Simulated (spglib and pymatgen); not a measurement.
Simulated powder pattern, Cu Kα, λ = 1.54184 Å (kinematic, ideal powder, no thermal factors, no anomalous dispersion; the 14 strongest lines at most, above 1 %, up to 2θ = 90°):

| 2θ (°) | I/Imax (%) |
|---|---|
| 13.35 | 4.8 |
| 30.89 | 100 |
| 33.07 | 36 |
| 40.82 | 10 |
| 47.47 | 17 |
| 53.51 | 24 |
| 57.72 | 34 |
| 64.36 | 11 |
| 68.18 | 10 |
| 69.40 | 5.4 |
| 77.87 | 7.1 |
| 79.05 | 6.1 |
| 83.76 | 5.4 |
| 87.27 | 11 |

Task: Which structure gives this pattern?
(A) DyZrSb, I4/mmm (No. 139), a = b = 4.2680 Å, c = 16.6186 Å, α = β = γ = 90.00°
(B) Dy2SbO2, I4/mmm (No. 139), a = b = 3.8304 Å, c = 13.2630 Å, α = β = γ = 90.00°
(C) TlSbO3, R-3, hexagonal axes (No. 148), a = b = 5.3330 Å, c = 21.7375 Å, α = β = 90.00°, γ = 120.00°
(D) DyScSb, P4/nmm, origin choice 1 (No. 129), a = b = 4.3337 Å, c = 8.1857 Å, α = β = γ = 90.00°

Result: B, Dy2SbO2, I4/mmm (No. 139), a = b = 3.8304 Å, c = 13.2630 Å, α = β = γ = 90.00°

Other candidates: TlSbO3, DFT-relaxed, Materials Project mp-30058; DyZrSb, DFT-relaxed, Materials Project mp-5068; DyScSb, DFT-relaxed, Materials Project mp-1018677.

The structure is the DFT-relaxed one (GGA, GGA+U or r2SCAN) of Materials Project entry mp-1178366. (spglib and pymatgen; tolerance 0.01 Å.)
